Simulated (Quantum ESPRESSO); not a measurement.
Worked example: self-consistent single point of MgBr₂ (P1, 3 atoms in the cell) in Quantum ESPRESSO.

Computed with LDA (PZ), GBRV 1.5 ultrasoft (LDA) pseudopotentials (plane waves; Quantum ESPRESSO).

The change in words: atoms moved at random. Reference geometry:
```yaml
crystal:
  lattice:
    - [3.76142, 0.00000, 0.00000]
    - [-1.88071, 3.25748, 0.00000]
    - [0.00000, 0.00000, 6.24251]
  atoms:
    - { symbol: Mg, position: [0.00000, 0.00000, 0.00000] }
    - { symbol: Br, position: [0.33333, 0.66667, 0.23348] }
    - { symbol: Br, position: [0.66667, 0.33333, 0.76652] }
```

Reference input (self-consistent single point, DFT, LDA (PZ), plane waves, GBRV 1.5 ultrasoft (LDA) pseudopotentials): ecutwfc = 40 Ry; ecutrho = 200 Ry; occupations = fixed; potentials = {Mg: mg_lda_v1.4.uspp.F.UPF, Br: br_lda_v1.4.uspp.F.UPF}; K_POINTS = automatic 10 10 6 0 0 0; nbnd = 18; conv_thr = 1e-10 Ry; mixing_beta = 0.7. This run's input differs from it in these lines:

```diff
@@ -25,9 +25,9 @@
 CELL_PARAMETERS bohr
-   7.10805131     0.00000000     0.00000000
-  -3.55402565     6.15575300     0.00000000
+   7.10805175     0.00000000     0.00000000
+  -3.55402493     6.15575261     0.00000000
    0.00000000     0.00000000    11.79663801
 ATOMIC_POSITIONS alat
-Mg    0.00000000    0.00000000    0.00000000
-Br    0.00000000    0.57735027    0.38748722
-Br    0.50000000    0.28867514    1.27212911
+Mg   -0.00898350    0.00386507    0.00383039
+Br    0.01380859    0.57188760    0.39553799
+Br    0.49517554    0.29027176    1.26024618
 K_POINTS automatic
```

Log, with long lists cut:

```
     Self-consistent Calculation

     iteration #  1     ecut=    40.00 Ry     beta= 0.70

     Threshold (ethr) on eigenvalues was too large:
     Diagonalizing with lowered threshold

     total energy              =    -218.49584016 Ry
     estimated scf accuracy    <       0.07193034 Ry

     iteration #  2     ecut=    40.00 Ry     beta= 0.70

     total energy              =    -218.51127590 Ry
     estimated scf accuracy    <       0.00829449 Ry

     iteration #  3     ecut=    40.00 Ry     beta= 0.70

     total energy              =    -218.51274821 Ry
     estimated scf accuracy    <       0.00154465 Ry

   [... 4 blocks of this kind left out ...]

     iteration #  8     ecut=    40.00 Ry     beta= 0.70

     total energy              =    -218.51321013 Ry
     estimated scf accuracy    <          5.7E-10 Ry

     iteration #  9     ecut=    40.00 Ry     beta= 0.70
     End of self-consistent calculation

     Number of k-points >= 100: set verbosity='high' to print the bands.

     highest occupied, lowest unoccupied level (ev):     2.7794    7.0233

!    total energy              =    -218.51321013 Ry
     estimated scf accuracy    <          5.6E-11 Ry

     convergence has been achieved in   9 iterations

     Forces acting on atoms (cartesian axes, Ry/au):

     atom    1 type  1   force =     0.00700216   -0.00258813   -0.00741844
     atom    2 type  2   force =    -0.00721125    0.00252539    0.00530342
     atom    3 type  2   force =     0.00020909    0.00006274    0.00211502

     Total force =     0.014205     Total SCF correction =     0.000024

          total   stress  (Ry/bohr**3)                   (kbar)     P=       -0.80
  -0.00000242   0.00000813  -0.00003658           -0.36        1.20       -5.38
   0.00000813   0.00000270   0.00001186            1.20        0.40        1.74
  -0.00003658   0.00001186  -0.00001656           -5.38        1.74       -2.44

   JOB DONE.
```

The run converged in 9 iterations. Against the reference run the free energy is nearly the same (within 1 meV/atom), the pressure goes from 0.78 to -0.08 GPa, the largest force hardly changes (0.275 to 0.271 eV/Å) and the gap on the mesh goes from 4.319 to 4.244 eV.

The starting cell comes from a database of computed structures (which also holds hypothetical and non-ambient phases and stackings), without a prior relaxation at this level. Its lattice was rescaled by a random factor within 2.5 % of one. For this run, on top of that: atoms moved at random.

Cost on one core of a shared machine: roughly 3 min.
